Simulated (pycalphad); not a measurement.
All values are pycalphad results on the COST 507 light-alloy database (1999) (1 atm), not direct measurements. The data set is of 1999 and partly superseded. Diffusion is slow at the low end, where real alloys seldom reach equilibrium.

Molar enthalpy of Al-26.43Ti (wt.%) in equilibrium (SER reference):

```
T (°C)  H (kJ/mol)              phases
------  ----------  ------------------
1577         44.46              liquid
1502         41.91              liquid
1427         39.36              liquid
1377         37.68              liquid
1352         36.84              liquid
1277         24.00  liquid + AL3M_D022
1202         17.76  AL3M_D022 + liquid
1127         13.90  AL3M_D022 + liquid
1052         10.80  AL3M_D022 + liquid
977           8.02  AL3M_D022 + liquid
902           5.40  AL3M_D022 + liquid
827           2.86  AL3M_D022 + liquid
752           0.38  AL3M_D022 + liquid
677          -2.10  AL3M_D022 + liquid
652          -6.36     AL3M_D022 + fcc
627          -7.20     AL3M_D022 + fcc
602          -8.02     AL3M_D022 + fcc
527         -10.42     AL3M_D022 + fcc
452         -12.70     AL3M_D022 + fcc
377         -14.91     AL3M_D022 + fcc
302         -17.05     AL3M_D022 + fcc
227         -19.12     AL3M_D022 + fcc
```

Cooling from 1352 °C to 652 °C, across the freezing range, releases 43.2 kJ/mol, or 1420 J/g. The slope is 34 J/(mol K) in the liquid and 34 J/(mol K) just below the solidus, where it includes any heat of precipitation. Liquidus 1333 °C, solidus 665 °C. Changes were sought between steps of 25 K, so a narrower field can be missed.

Database names, with the compositions (at.%) that they take in these runs: AL3M_D022: Al 74 Ti 25.
